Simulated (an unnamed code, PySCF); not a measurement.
Species: BeF, net charge 0, doublet state. SMILES: [Be][F]
Geometry from a B3LYP-D3(BJ)/def2-TZVP (unnamed code) optimisation:
```xyz
2

Be     0.0000     0.0000    -0.9505
F      0.0000     0.0000     0.4225
```
Charge 0, spin multiplicity 2.

Property: vertical ionisation energy (to the singlet state of charge +1; each state is the SCF solution reached for its spin), in eV. Cores are frozen in MP2, double hybrids, RPA and coupled cluster. Open shells: UHF or UKS. Spin-orbit coupling is left out. No relativistic terms. Basis-set limits of correlation are two-point, X^-3; Hartree-Fock from the larger set.

CCSD(T)/CBS(def2-TZVPPD,def2-QZVPPD) (unnamed code) gives 9.05 eV.

Task: Another calculation gave 9.32 eV. Which level was it?
(A) CAM-B3LYP/def2-TZVPD (unnamed code)
(B) wB97M-V/def2-TZVPD (unnamed code)
(C) M06-2X/def2-TZVPD (PySCF)

Result: A, CAM-B3LYP/def2-TZVPD (unnamed code). The others give 9.17 (M06-2X), 8.96 (wB97M-V) eV.
